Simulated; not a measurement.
The gradient vanishes at this geometry of [Ge2H5]+ (point group Cs).

```xyz
7

Ge    -1.2844     0.0002     0.2224
Ge     1.1344    -0.0002    -0.2573
H     -2.1354     1.2767     0.4321
H     -2.1362    -1.2760     0.4310
H      1.6516     0.0001     1.1978
H      1.3849    -1.3108    -1.0128
H      1.3851     1.3101    -1.0133
```
Charge +1, spin multiplicity 1.

Task: Is this stationary point a minimum or a saddle point for PBE-D3(BJ)/def2-TZVP, restricted? Give the evidence from the Hessian.

Result: Minimum. Harmonic wavenumbers (cm⁻¹): 52, 222, 315, 319, 520, 589 (the lowest ones). The finite-difference Hessian keeps the D3 coordination weights fixed.
